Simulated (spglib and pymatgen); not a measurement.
**BaSn$_{3}$Au in I4mm**

Space group I4mm (No. 107); a = b = 5.0704 Å, c = 11.2106 Å, α = β = γ = 90.00°

```csv
atom,site,symmetry,x,y,z
Ba,2a,4mm,0.0000,0.0000,0.0003
Sn,2a,4mm,0.0000,0.0000,0.6013
Sn,4b,2mm.,0.0000,0.5000,0.2495
Au,2a,4mm,0.0000,0.0000,0.3572
```

Task: Describe the stacking of atomic layers parallel to (101) and the surface mesh of an ideal cut.

Result: Surface mesh 5.070 Å × 6.654 Å, angle 112.4°, area 31.19 Å². The stacking repeats (up to a lateral shift) every 4.620 Å. Layers (atoms within 0.1 Å grouped), per mesh:

```tsv
layer	height (Å)	atoms	gap to next (Å)
1	0.00	Ba	1.15
2	1.15	Sn	0.50
3	1.65	Au	1.13
4	2.78	Sn	0.68
5	3.46	Sn	1.16
```

Structure: Materials Project mp-1068048, relaxed with DFT. Analysis: spglib and pymatgen, 0.01 Å.
